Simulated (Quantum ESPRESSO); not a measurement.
# Moments of Li2CrO3 from a parallel start

Aim: the moments that Li2CrO3 holds when they start parallel.

Main program and level: Quantum ESPRESSO 7.5; PBE; plane waves with GBRV 1.5 PBE potentials, no spin-orbit coupling.

Report form: the programs' logs are mostly left out.

### 1. The starting structure

Symmetry: Cmmm, No. 65, orthorhombic system. The conventional cell has a = 3.940 Å, b = 9.456 Å, c = 2.964 Å, α = 90.00°, β = 90.00°, γ = 90.00°. Nearest to Li lie 5 O at 1.98 to 2.08 Å. Nearest to Cr lie 6 O at 1.96 to 1.97 Å. Nearest to O lie 2 Cr at 1.96 Å and 3 Li at 1.98 to 1.99 Å. Nearest to O lie 2 Cr at 1.97 Å and 4 Li at 2.08 Å. Farther neighbours and most contacts between anions are not listed.

The cell comes from Materials Project 2023-11-01, a database of computed structures, and need not be the stable phase.

### 2. Run 1 (ferro +)

The signs are those of the starting moments on the seeded atoms, the atoms that are given a moment.

Input file pw.in:

```
&CONTROL
  calculation = 'scf'
  prefix = 'pwscf'
  outdir = './tmp'
  pseudo_dir = './pseudo'
  disk_io = 'nowf'
/
&SYSTEM
  ibrav = 0
  celldm(1) = 8
  nat = 6
  ntyp = 3
  ecutwfc = 40
  ecutrho = 280
  nbnd = 30
  occupations = 'smearing'
  smearing = 'mv'
  degauss = 0.00734986
  nspin = 2
  starting_magnetization(1) = 0
  starting_magnetization(2) = 0.2143
  starting_magnetization(3) = 0
/
&ELECTRONS
  conv_thr = 1.2d-08
  electron_maxstep = 150
  mixing_beta = 0.3
  mixing_mode = 'local-TF'
/
ATOMIC_SPECIES
Li      6.9400 li_pbe_v1.4.uspp.F.UPF
Cr     51.9961 cr_pbe_v1.5.uspp.F.UPF
O      15.9990 o_pbe_v1.2.uspp.F.UPF
CELL_PARAMETERS alat
   0.4653308852432   -1.1167690857124    0.0000000000000
   0.4653308852432    1.1167690857124    0.0000000000000
   0.0000000000000    0.0000000000000    0.7000929790000
ATOMIC_POSITIONS crystal
Li      0.6540020000    0.3459980000    0.5000000000
Li      0.3459980000    0.6540020000    0.5000000000
Cr      0.0000000000    0.0000000000    0.0000000000
O       0.1351710000    0.8648290000    0.5000000000
O       0.8648290000    0.1351710000    0.5000000000
O       0.5000000000    0.5000000000    0.0000000000
K_POINTS automatic
8 8 8 0 0 0
```

Started as:

```console
> OMP_NUM_THREADS=1 mpirun -n 2 pw.x -nk 2 -in pw.in > pw.out
```

Run time: 1.7 min. Hardware: 2 MPI ranks of Arm Neoverse V2, shared host; peak memory 0.42 GiB; 3.4 min of CPU time.

Spin moment in the atom's sphere by atom:

```tsv
atom	spin moment in the atom's sphere (μB)
Li1	0.00
Li2	0.00
Cr3	1.74
O4	-0.01
O5	-0.01
O6	-0.05
```

This step gave:

* smearing term TS: -0.001143 eV
* magnetization: 2 μB
* absolute magnetization: 2.218 μB
* final state: ferromagnetic

Spin density in the bc plane of the conventional cell at fractional x = 0.000, with atoms of Li and Cr and O within 0.2 Å of it.

Ten even steps from '0' (-0.1 e/Å³) to '9' (2.5 e/Å³), each cell a mean:
```
821000000000000000000000014
200000000000000000000000001
000000000000000000000000000
000000000000000000000000000
000000000000000000000000000
100000000000000000000000000
500000000000000000000000002
961000000000000000000000038
```
Columns run along b (9.5 Å), rows up along c (3.0 Å), edges of the conventional cell, whose origin can differ from the input's. Atoms in or near the plane, at fractional coordinates: Li at (0.35, 0.50), Li at (0.65, 0.50), Cr at (0.00, 0.00), O at (0.86, 0.50), O at (0.14, 0.50), O at (0.50, 0.00).

Valence density in the bc plane of the conventional cell at fractional x = 0.000, with atoms of Li and Cr and O within 0.2 Å of it. It is the smooth field of the valence electrons, not physical close to the nuclei.

Ten even steps from '0' (0 e/Å³) to '9' (12 e/Å³), each cell a mean:
```
950000000000243100000000028
210000000000011000000000002
001220000100000000000012100
002541002930000007600035410
002431001410000004300024310
000110000000000000000001100
620000000000122000000000014
670000000000354100000000039
```
Columns run along b (9.5 Å), rows up along c (3.0 Å), edges of the conventional cell, whose origin can differ from the input's. Atoms in or near the plane, at fractional coordinates: Li at (0.35, 0.50), Li at (0.65, 0.50), Cr at (0.00, 0.00), O at (0.86, 0.50), O at (0.14, 0.50), O at (0.50, 0.00).

### 3. Run 2 (no spin polarisation)

pw.in: that of step 2 with these lines changed.

```diff
@@ -14,3 +14,3 @@
   ecutrho = 280
-  nbnd = 30
+  nbnd = 28
   occupations = 'smearing'
@@ -18,6 +18,2 @@
   degauss = 0.00734986
-  nspin = 2
-  starting_magnetization(1) = 0
-  starting_magnetization(2) = 0.2143
-  starting_magnetization(3) = 0
 /
```

Run time: 48 s. Hardware: 2 MPI ranks; peak memory 0.3 GiB.

This step gave:

```yaml
smearing_term_ts: 0.009701 eV
final_state: non-magnetic (no spin polarisation)
```

### 4. The states side by side

An order is kept where moments of 0.15 μB or more survive with the typed signs; meshes match where a doubled cell samples the same k points as the first cell.

Orders:

```tsv
start	final state	typed order kept	energy over the lowest (meV a seeded atom)	largest site moment (μB)	net moment (μB a cell of the first run)	mesh matched	CPU time (s)
ferro +	ferromagnetic	yes	0	1.736	2	yes	203.7
no spin polarisation	non-magnetic	-	656.8	0	0	yes	95.72
```

### 5. The lowest state again, with its states saved

pw.in: that of step 3 with these lines changed.

```diff
@@ -5,3 +5,3 @@
   pseudo_dir = './pseudo'
-  disk_io = 'nowf'
+  disk_io = 'low'
 /
@@ -14,3 +14,3 @@
   ecutrho = 280
-  nbnd = 28
+  nbnd = 34
   occupations = 'smearing'
@@ -18,2 +18,6 @@
   degauss = 0.00734986
+  nspin = 2
+  starting_magnetization(1) = 0
+  starting_magnetization(2) = 0.2143
+  starting_magnetization(3) = 0
 /
```

It took 1.7 min on 2 MPI ranks; peak memory 0.36 GiB.

Read from the output:

```yaml
smearing_term_ts: -0.001143 eV
magnetization: 2 μB
absolute_magnetization: 2.218 μB
final_state: ferromagnetic
largest_moment: 1.736 μB
```

### 6. Löwdin moments

projwfc.x projects the saved states on orthogonalised atomic orbitals of the pseudopotential files.

The job ended after 2.5 s (2 MPI ranks; peak memory 0.14 GiB; 5.5 s of CPU time).

```tsv
atom	moment in the sphere (μB)	Löwdin moment (μB)	Löwdin charge (e)
Li1	0.000	-0.001	2.974
Li2	0.000	-0.001	2.974
Cr3	1.736	2.106	12.348
O4	-0.014	-0.025	6.540
O5	-0.014	-0.025	6.540
O6	-0.047	-0.062	6.529
```

### 7. What came out

```
state found           : ferromagnetic (from ferro +)
largest site moment   : 1.74 μB
state without moments : 657 meV a seeded atom higher
```

The largest moment reads 1.74 μB in the sphere and 2.11 μB by Löwdin projection; a site moment hangs on how space is shared out. No opposed start was run, so this says nothing of the order that the crystal takes. The smearing is not Fermi–Dirac, so its width is no temperature. No Hubbard term acts here. In such compounds local and semilocal functionals without one often delocalise the d electrons, and can shrink or lose moments and miss the size, sign and order of the couplings.

[Logs and program files are shortened in this print: banners, set-up blocks, solver, clock and traceback lines can be left out without a mark of their own.]

[Logs are printed without paths, hosts, clocks, repeated set-up lines and the standing remarks that a program may print on its own settings, such as how far it seeks lower states.]

[Hosts, paths, dates, database ids (printed as entryN), source tags and the programs' standing remarks are cut or masked in the printed files.]

[Where a cell is said to come from a database of computed structures, the database is the Materials Project.]
